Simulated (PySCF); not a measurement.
Breaking a bond: NaH, singlet. Each curve is given relative to its own lowest point near equilibrium.

```json
[
 {"R / Å": "1.40", "A": "1.189", "B": "0.924", "C": "1.000"},
 {"R / Å": "1.51", "A": "0.639", "B": "0.474", "C": "0.516"},
 {"R / Å": "1.62", "A": "0.296", "B": "0.205", "C": "0.225"},
 {"R / Å": "1.68", "A": "0.175", "B": "0.114", "C": "0.125"},
 {"R / Å": "1.78", "A": "0.051", "B": "0.026", "C": "0.029"},
 {"R / Å": "1.85", "A": "0.010", "B": "0.002", "C": "0.003"},
 {"R / Å": "1.89", "A": "0.000", "B": "0.000", "C": "0.000"},
 {"R / Å": "1.96", "A": "0.002", "B": "0.013", "C": "0.012"},
 {"R / Å": "2.02", "A": "0.021", "B": "0.037", "C": "0.037"},
 {"R / Å": "2.10", "A": "0.065", "B": "0.086", "C": "0.087"},
 {"R / Å": "2.21", "A": "0.153", "B": "0.176", "C": "0.180"},
 {"R / Å": "2.32", "A": "0.259", "B": "0.283", "C": "0.292"},
 {"R / Å": "2.54", "A": "0.443", "B": "0.527", "C": "0.545"},
 {"R / Å": "2.82", "A": "0.609", "B": "0.849", "C": "0.883"},
 {"R / Å": "3.13", "A": "0.720", "B": "1.174", "C": "1.238"},
 {"R / Å": "3.43", "A": "0.781", "B": "1.413", "C": "1.544"},
 {"R / Å": "3.79", "A": "0.821", "B": "1.618", "C": "1.858"},
 {"R / Å": "4.19", "A": "0.842", "B": "1.772", "C": "2.142"},
 {"R / Å": "4.64", "A": "0.853", "B": "1.885", "C": "2.390"},
 {"R / Å": "5.16", "A": "0.857", "B": "1.965", "C": "2.603"},
 {"R / Å": "5.74", "A": "0.859", "B": "2.016", "C": "2.771"},
 {"R / Å": "6.62", "A": "0.860", "B": "2.054", "C": "2.932"},
 {"R / Å": "7.64", "A": "0.861", "B": "2.071", "C": "3.035"}
]
```

Energies in eV.

Q: Match the curves with the methods restricted B3LYP/cc-pVDZ (PySCF); UHF/cc-pVDZ in PySCF; unrestricted LDA (SVWN5)/cc-pVDZ run with PySCF 2.14.0.

A: A is UHF; B is UKS-LDA (SVWN5); C is RKS-B3LYP.

At the longest distance RKS-B3LYP leaves fractional charges on the fragments, a sign of delocalisation error or of the restricted form. The restricted form behind RKS-B3LYP keeps the bonding electrons paired and can't separate into open-shell fragments. The unrestricted determinant behind UHF is spin-contaminated at 2.32 to 7.64 Å (<S²> up to 1.0, against 0.00 for a pure singlet). The unrestricted determinant behind UKS-LDA (SVWN5) is spin-contaminated at 3.13 to 7.64 Å (<S²> up to 0.9, against 0.00 for a pure singlet).
